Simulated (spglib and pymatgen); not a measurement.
Space group Im-3m (No. 229); a = b = c = 8.8903 Å, α = β = γ = 90.00°

```tsv
atom	site	symmetry	x	y	z
Eu	12e	4m.m	0.0000	0.0000	0.2833
Si	8c	.-3m	0.2500	0.2500	0.2500
Ni	24h	m.m2	0.0000	0.3292	0.3292
```

### Question
What layers does a cut along (211) meet, and what is the surface unit cell?

### Answer
Surface mesh 7.699 Å × 12.573 Å, angle 90.0°, area 96.80 Å². The stacking repeats (up to a lateral shift) every 3.629 Å. Layers (atoms within 0.1 Å grouped), per mesh:

```
layer  height (Å)    atoms  gap to next (Å)
-----  ----------  -------  ---------------
1            0.00      Eu2             0.18
2            0.18      Ni3             0.36
3            0.54       Eu             0.24
4            0.79      Si2             0.24
5            1.03       Eu             0.36
6            1.39      Ni3             0.18
7            1.57      Eu2             1.03
8            2.60  Ni6 Si2             1.03
```

Structure: Materials Project mp-1191000, relaxed with DFT. (spglib and pymatgen; tolerance 0.01 Å.)
